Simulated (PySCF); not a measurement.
Gas-phase reaction: 2 SiH₂Br₂ ⇌ SiBr₄ + Si + 2 H₂

Method: PySCF energies plus ideal-gas RRHO corrections (1 bar). 'Table' is the NASA 1993 thermochemical table (part measured, part estimated). † marks an energy on the PBE0/def2-TZVP geometry and frequencies; other levels use their own. 6-31G* has spherical d functions here. Open shells (unrestricted): Si (multiplicity 3, electronic degeneracy 9); the rest are closed-shell singlets. Spin-orbit splitting is ignored; it lowers the true energy and changes the entropy of Si. Br: all electrons, no relativistic terms. The harmonic model lacks anharmonicity and excited electronic states, which grow with temperature; levels with a mode under 35 cm⁻¹ are left out. Soft modes under 120 cm⁻¹ make the harmonic entropy rough for SiH₂Br₂, SiBr₄. The table's entry may be an old estimate for SiH₂Br₂, SiBr₄ (not checked at source).

ΔH° and ΔS° at 298 K: table 415 kJ, 189 J/K; HF/6-31G* 378 kJ, 187 J/K; M06-2X/def2-TZVP† 437 kJ, 188 J/K; PBE0/def2-TZVP 441 kJ, 188 J/K; r2SCAN/def2-TZVP† 437 kJ, 188 J/K.

Task: With the heat capacities included, give log10 K at 500, 1000, 1200, 1400, 1600 K for each.

Result: 
| T (K) | table | HF/6-31G* | M06-2X/def2-TZVP† | PBE0/def2-TZVP | r2SCAN/def2-TZVP† |
|---|---|---|---|---|---|
| 500 | -33.3 | -29.6 | -35.6 | -36.0 | -35.6 |
| 1000 | -11.1 | -9.2 | -12.3 | -12.5 | -12.3 |
| 1200 | -7.4 | -5.8 | -8.4 | -8.6 | -8.4 |
| 1400 | -4.8 | -3.4 | -5.6 | -5.8 | -5.7 |
| 1600 | -2.8 | -1.6 | -3.6 | -3.7 | -3.6 |
Ten kJ in ΔG° is worth 1.04 decades in K at 500 K and 0.33 at 1600 K. Holding ΔH° and ΔS° at their 298 K values would give -3.7 (table), -2.6 (HF/6-31G*), -4.4 (M06-2X/def2-TZVP†) at 1600 K.
